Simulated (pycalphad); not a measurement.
CALPHAD calculation (pycalphad, COST 507 light-alloy database (1999)), 1 atm. The data set is of 1999 and partly superseded. Diffusion is slow at the low end, where real alloys seldom reach equilibrium.

Molar enthalpy of Mg-1Cu (at.%) in equilibrium (SER reference):

```
T (°C)  H (kJ/mol)        phases
------  ----------  ------------
777          30.32        liquid
727          28.61        liquid
677          26.90        liquid
652          26.04        liquid
627          19.86  hcp + liquid
577          16.22  hcp + liquid
527          14.31  hcp + liquid
477          12.12   hcp + CUMG2
452          11.37   hcp + CUMG2
427          10.63   hcp + CUMG2
377           9.17   hcp + CUMG2
327           7.75   hcp + CUMG2
277           6.35   hcp + CUMG2
227           4.98   hcp + CUMG2
177           3.64   hcp + CUMG2
127           2.32   hcp + CUMG2
77            1.02   hcp + CUMG2
```

Cooling from 652 °C to 477 °C, across the freezing range, releases 13.9 kJ/mol, or 564 J/g. The slope is 34 J/(mol K) in the liquid and 30 J/(mol K) just below the solidus, where it includes any heat of precipitation. Liquidus 641 °C, solidus 487 °C. Changes were sought between steps of 25 K, so a narrower field can be missed.

Database names, with the compositions (at.%) that they take in these runs: CUMG2: Mg 67 Cu 33.
